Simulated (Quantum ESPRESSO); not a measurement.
Field gradients of Cs3YBr6 from the PAW reconstruction of the field gradient on a scalar-relativistic PBE ground state (a modified build of Quantum ESPRESSO, JTH datasets). The input of pw.x:

```
&CONTROL
  calculation = 'scf'
  prefix = 'x'
  pseudo_dir = './pseudo'
  outdir = './out'
  tprnfor = .true.
/
&SYSTEM
  ibrav = 0
  nat = 10
  ntyp = 3
  ecutwfc = 40
  ecutrho = 160
  occupations = 'fixed'
  nbnd = 44
/
&ELECTRONS
  conv_thr = 1e-11
/
ATOMIC_SPECIES
Cs 132.905 Cs.GGA_PBE-JTH.UPF
Y 88.906 Y.GGA_PBE-JTH.UPF
Br 79.904 Br.GGA_PBE-JTH.UPF
CELL_PARAMETERS angstrom
    0.000000000000     6.227750000000     6.227750000000
    6.227750000000     0.000000000000     6.227750000000
    6.227750000000     6.227750000000     0.000000000000
ATOMIC_POSITIONS crystal
Cs     0.750000000000     0.750000000000     0.750000000000
Cs     0.250000000000     0.250000000000     0.250000000000
Cs     0.500000000000     0.500000000000     0.500000000000
Y      0.000000000000     0.000000000000     0.000000000000
Br     0.775060000000     0.224940000000     0.224940000000
Br     0.224940000000     0.775060000000     0.775060000000
Br     0.224940000000     0.775060000000     0.224940000000
Br     0.775060000000     0.224940000000     0.775060000000
Br     0.224940000000     0.224940000000     0.775060000000
Br     0.775060000000     0.775060000000     0.224940000000
K_POINTS automatic
3 3 3 0 0 0
```
The cell comes from the Materials Project (a computed structure). It is Cs3YBr6 in Fm-3m; whether this form has been observed was not checked. Stability against distortions was not tested. The run has no spin polarisation.

Vzz is the sum of three terms, each taken along its main axis: the smooth valence density, the ions (nucleus and frozen core) with the augmentation charges of all other spheres, and the all-electron minus smooth density in the atom's own sphere. The split hangs on the datasets.  Cores are frozen. Against all-electron runs on small test molecules, this scheme's |Vzz| missed by −5 % on Br.

| site | smooth valence density | ions and other spheres | own sphere | Vzz (a.u.) |
|---|---|---|---|---|
| Br (atoms 5, 6, 7, 8, 9, 10) | -0.189 | 0.208 | [?] | [?] |

Problem. What belongs in the gaps?

Solution. 
- Br (atoms 5, 6, 7, 8, 9, 10), own sphere: 0.736
- Br (atoms 5, 6, 7, 8, 9, 10), Vzz (a.u.): 0.754
